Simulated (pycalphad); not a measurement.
Source of the numbers: pycalphad with the COST 507 light-alloy database (1999); pressure 1 atm. The data set is of 1999 and partly superseded. Amounts are mole fractions of atoms. Diffusion is slow at the low end, where real alloys seldom reach equilibrium.

Question: Give the equilibrium state of Ti-2.231Ta (wt.%) at 500 K.

Answer: hcp, fraction 0.999, with 2.0 Ta wt.%; bcc, fraction 0.001, with 98.6 Ta wt.%.
